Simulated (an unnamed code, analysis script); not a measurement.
# Free-standing square Re monolayer, spacing 2.904 Å: energy and field at fixed moment, checked by hand

Runs at fixed total moment give both an energy and the field that holds the moment. Check by hand that one is the integral of the other for a free-standing square Re monolayer, spacing 2.904 Å, and predict a withheld energy.

Main program and level: unnamed code; LDA, PAW set soft_1 (files made for PBE).

## Step 1: Starting point

The cell holds 1 atom: 1 Re. Its edges and angles: a = 2.904 Å, b = 2.904 Å, c = 14.000 Å, α = 90.0°, β = 90.0°, γ = 90.0°. An idealised lattice of chosen spacing, in vacuum. Vacuum lies along c.

## Step 2: One of the runs

File input.yaml:

```yaml
crystal:
  lattice:
    - [2.904, 0.0, 0.0]
    - [0.0, 2.904, 0.0]
    - [0.0, 0.0, 14.0]
  atoms:
    - { symbol: Re, position: [0.0, 0.0, 0.5], spin: 0.136 }
magnetization:
  spin_polarized: true
  initial_magnetization: 0.136
  spin_locking: { lock_magnetization: hard }
kpoints:
  mp_grid: { grid: [19, 19, 1] }
hamiltonian:
  xc: lda
  pseudopotentials: { kind: paw, paw: { folder: soft_1 }, xc_functional: pbe }
scf:
  occupations: { method: fermi_dirac, width: 0.1 }
  max_iter: 120
  convergence: { dr2_threshold: 1.0e-08 }
  lower_state_search: "off"
basis:
  ecutwfc: 420.0
```

On the command line:

```sh
$ dft run input.yaml --threads 1 --pin off --max-ram 2560MiB --backend cpu --events-out ev --progress --plain --runs-dir out
```

Numbers of over 12 decimals in the logs are rounded to 6 here.

Log:

```text
Engine: dft, aarch64-unknown-linux-gnu
Pseudopotentials: kind: paw
Pseudopotential: Re, paw, valence charge 15, recommended cutoff 420 eV (normal), soft_1/Re.paw
Functional definition: SPW92
  exchange = slater_x
  correlation = pw_c
Crystal: 1 atoms, lattice volume = 118.065 Å³
Basis set: ecut = 420 eV, 2291 PW (Γ)
[...]
E_nonlocal   = 89.571823
  E_hartree    = 2437.564839
  E_xc         = -344.912453
  E_vxc        = -278.737428  (∫ρ·V_xc dr)
  E_paw        = -8446.514414  (= ΣΔE_a)
  E_vpaw       = -156.378877  (= ΣTr[D̂ρ^β])
  E_aug_tail   = 0.000058  (compensation charges beyond the density's cutoff)
  E_ewald      = 640.513555
  E_core_change = 0.319170  (= ΣΔE_core)
  E_smearing   = -0.098842  (= −TS)
  E_closure    = 0.000000  (closes the sum)
  Σ components = -10603.063767   (vs F -10603.063767, Δ=0.00e0)
[key lines of the parts left out:]
SCF converged after 9 iterations
Magnetization: 0.1360 μB (7.5680 up, 7.4320 down)
Free energy (F): -10603.063767 eV
Fermi energy:    -1.962109 (↑ -1.977212, ↓ -1.947006) eV
```

Elapsed: 5.8 s, on 1 thread of Arm Neoverse V2, shared host; peak memory 0.38 GiB.

## Step 3: The table

The runs differ in the fixed total moment M alone. Energies count from a run without spin. The field is B = (E_F↑ − E_F↓)/2μB.

| M (μB a cell) | E (meV a cell) | B (T) |
| --- | --- | --- |
| 0.136 | -1.05 | -261 |
| 0.273 | -3.99 | -470 |
| 0.409 | -8.21 | -585 |
| 0.545 | -12.92 | -593 |
| 0.682 | -17.31 | -498 |
| 0.818 | -20.55 | -312 |
| 0.955 | -22.00 | -39 |
| 1.091 | -20.94 | 325 |
| 1.227 | -16.62 | 789 |
| 1.364 | ? | 1356 |
| 1.5 | 4.90 | 1964 |

Wanted: E at M = 1.364 μB.

## Step 4: The relation

Moving δN electrons from the down to the up channel costs (E_F↑ − E_F↓) δN and raises M by 2 μB δN, so dE/dM = (E_F↑ − E_F↓)/2μB = B, and one tesla is 0.05788 meV per μB. Between neighbours the trapezoid rule gives ΔE ≈ ½ (B₁ + B₂) ΔM × 0.05788:

| from M | to M | ΔE by the rule (meV) | ΔE of the runs (meV) |
| --- | --- | --- | --- |
| 0.136 | 0.273 | -2.90 | -2.95 |
| 0.273 | 0.409 | -4.15 | -4.22 |
| 0.409 | 0.545 | -4.64 | -4.71 |
| 0.545 | 0.682 | -4.32 | -4.39 |
| 0.682 | 0.818 | -3.19 | -3.24 |
| 0.818 | 0.955 | -1.39 | -1.45 |
| 0.955 | 1.091 | 1.13 | 1.06 |
| 1.091 | 1.227 | 4.38 | 4.32 |
| 1.227 | 1.364 | 8.51 | ? |
| 1.364 | 1.5 | 13.07 | ? |

So E(1.364) ≈ -16.62 + ½ × (789 + 1356) × 0.137 × 0.05788 = -8.118 meV.

## Step 5: Where the field vanishes

B changes sign from negative to positive between 0.955 and 1.091 μB, a minimum of E. Linear interpolation puts B = 0 at M = 0.955 + 39 × 0.136 / 363 = 0.970 μB.

## Step 6: Summary of results

| Property | Result |
| --- | --- |
| predicted energy | -8.12 meV |
| computed energy | -8.17 meV |
| moment at B = 0, by hand and by a free run | 0.970 and 0.971 μB |

The rule predicts -8.118 meV, and the run gave -8.174 meV; the trapezoid rule takes B as linear between the points. A free run settled at 0.971 μB, against 0.970 μB by hand. Only parallel starts were used; spin–orbit coupling and spin fluctuations are left out. Energies are free energies at a smearing of 0.1 eV, and with partly filled levels differences shift, at times strongly, as the smearing goes to zero. The cell was taken as built, with atoms unrelaxed. In doubt: the program's search for lower states was switched off, so a lower magnetic state than those reached may exist.

[Logs and program files are shortened in this print: banners, set-up blocks, solver, clock and traceback lines can be left out without a mark of their own.]

[Logs are printed without paths, hosts, clocks, repeated set-up lines and the standing remarks that a program may print on its own settings, such as how far it seeks lower states.]

[Hosts, paths, dates, database ids (printed as entryN), source tags and the programs' standing remarks are cut or masked in the printed files.]
